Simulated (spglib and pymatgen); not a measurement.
Space group Pmmn, origin choice 1 (No. 59); a = 5.7507 Å, b = 9.4778 Å, c = 9.9752 Å, α = 90.00°, β = 90.00°, γ = 90.00°

| atom | site | symmetry | x | y | z |
|---|---|---|---|---|---|
| Eu | 4e | m.. | 0.0000 | 0.3200 | 0.0857 |
| Eu | 4e | m.. | 0.0000 | 0.1987 | 0.6906 |
| Eu | 2b | mm2 | 0.0000 | 0.5000 | 0.4922 |
| Al | 4f | .m. | 0.2578 | 0.0000 | 0.1849 |
| Al | 4e | m.. | 0.0000 | 0.1420 | 0.3714 |
| Al | 2a | mm2 | 0.0000 | 0.0000 | 0.9581 |

All Al atoms are moved by 0.15 Å along [110], the rest is kept.

Q: Which space group has the crystal after this change?

A: Monoclinic, point group m (order 2, from 8), Pearson symbol mP20. Sites in one of the equivalent settings:

Space group Pc (No. 7); a = 5.7507 Å, b = 9.9752 Å, c = 11.0860 Å, α = 90.00°, β = 121.25°, γ = 90.00°

```tsv
atom	site	symmetry	x	y	z
Eu	2a	1	0.6800	0.0857	0.6800
Eu	2a	1	0.3200	0.0857	0.3200
Eu	2a	1	0.8013	0.6906	0.8013
Eu	2a	1	0.1987	0.6906	0.1987
Eu	2a	1	0.5000	0.4922	0.5000
Al	2a	1	0.7422	0.1849	0.9865
Al	2a	1	0.2578	0.1849	0.9865
Al	2a	1	0.8580	0.6286	0.3445
Al	2a	1	0.1420	0.3714	0.1285
Al	2a	1	0.0000	0.0419	0.4865
```

Structure: Materials Project mp-1189619, relaxed with DFT. By spglib and pymatgen, symprec 0.01 Å.
